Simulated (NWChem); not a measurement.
```csv
,SMILES,formula,geometry optimised at
A,[NH2][Mg][Cl],MgNH2Cl,B3LYP/6-31G* (spherical d)
B,CO/C=N/C=O,C3H5NO2,B3LYP/6-31G* (spherical d)
C,FB(C=C)N,C2H5BFN,B3LYP/6-31G* (spherical d)
D,C#CBF,C2H2BF,PBE0/def2-SVP
```

Rank by dipole moment, lowest first, as NWChem gives it at PBE/6-31G*. Flexible species stand in one conformer each, which need not be the lowest.

D (1.42 D), C (2.14 D), A (2.80 D), B (3.22 D)
